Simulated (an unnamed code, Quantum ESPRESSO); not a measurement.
# Al2Te2, 1 layer: the dipole at a withheld member of a series

**Set-up.** Quantum ESPRESSO 7.5, PBE, GBRV ultrasoft. Cell and atoms are relaxed without a field with a D3(BJ) correction and then held. Sawtooth field with dipole correction, 17 Å of vacuum in the starting cell, Fermi-Dirac smearing of 0.002 Ry; bands along a path at each field. The series steps the field along the normal.

```
field along the normal  dipole (e Å)
                 0 V/Å         0.000
              0.05 V/Å         0.029
               0.1 V/Å         0.058
               0.2 V/Å         0.117
               0.3 V/Å         0.176
```

To predict: What is the dipole at 0.4 V/Å?

**Fit.** The rows at 0.2 V/Å and 0.3 V/Å give a slope of (0.176 − (0.117))/(0.3 − (0.2)) = 0.59, so a straight line gives 0.235 e Å. A parabola through these and the row at 0.1 V/Å gives 0.235 e Å.

**The withheld run.** 0.234 e Å. The line misses by +0.001 and the parabola by +0.001 e Å. Both misses are under 5 % of the step from the nearer row.

**Limits.** Ions are held; semilocal gaps are too small; in strong fields empty levels can belong to the vacuum; one stacking. Members without a usable value, or on the other side of zero field or charge, are not listed.

Wall times in the study that this comes from, which may hold more runs than are used here (PBE, AlTe, 4 atoms), all on 4 MPI ranks of AMD EPYC 7B13 (Zen 3), shared host:

| program | run | k-mesh | cutoff | runs | wall time |
| --- | --- | --- | --- | --- | --- |
| Quantum ESPRESSO's pw.x | SCF | 6×6×1 | 40 Ry | 11 | 11 to 17 s each |
| Quantum ESPRESSO's pp.x | post-processing | – | – | 11 | 1.6 to 1.8 s each |
| Quantum ESPRESSO's pw.x | bands at fixed density | – | 40 Ry | 11 | 16 to 18 s each |

Each time is that of one step. Some steps read the files of earlier runs, which need not all be listed here.

[Logs are printed without paths, hosts, clocks, repeated set-up lines and the standing remarks that a program may print on its own settings, such as how far it seeks lower states.]
